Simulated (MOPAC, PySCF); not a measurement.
H4Si2, SMILES `[SiH2]=[SiH2]`, neutral singlet in the gas phase. 

Z-matrix (Å, degrees):
```
Si
H 1 1.4713
H 1 1.4713 2 114.65
Si 1 2.1217 2 121.55 3 -163.21
H 4 1.4713 1 121.55 2 180.00
H 4 1.4713 5 114.65 1 -163.21
```
Charge 0, spin multiplicity 1.

All levels are single points at this geometry (CAM-B3LYP-D3(BJ)/def2-TZVP); Pople sets use spherical d functions. Orbital energies aren't observables, and empty levels follow the basis.

| level | HOMO (eV) | LUMO (eV) | gap (eV) | dipole (D) | vertical IE, Delta-SCF (eV) |
|---|---|---|---|---|---|
| CAM-B3LYP-D3(BJ)/def2-TZVP in PySCF | -7.10 | -0.80 | 6.30 | 0.00 | 7.98 |
| TPSSh-D3(BJ)/def2-TZVP in PySCF | -5.60 | -2.14 | 3.46 | 0.00 | 8.00 |
| B3LYP/6-311+G** in PySCF | -5.88 | -2.00 | 3.88 | 0.00 | – |
| M06-2X/6-31G* in PySCF | -6.78 | -1.05 | 5.74 | 0.00 | – |
| PBE/6-31G* in PySCF | -5.19 | -2.46 | 2.73 | 0.00 | 8.08 |
| SVWN5/6-31G* in PySCF | -5.27 | -2.58 | 2.69 | 0.00 | 8.27 |
| AM1 in MOPAC | -8.64 | -2.00 | 6.65 | 0.00 | – |
| PM3 in MOPAC | -7.98 | -1.70 | 6.28 | 0.00 | – |
| PM6 in MOPAC | -7.24 | -1.37 | 5.87 | 0.00 | – |
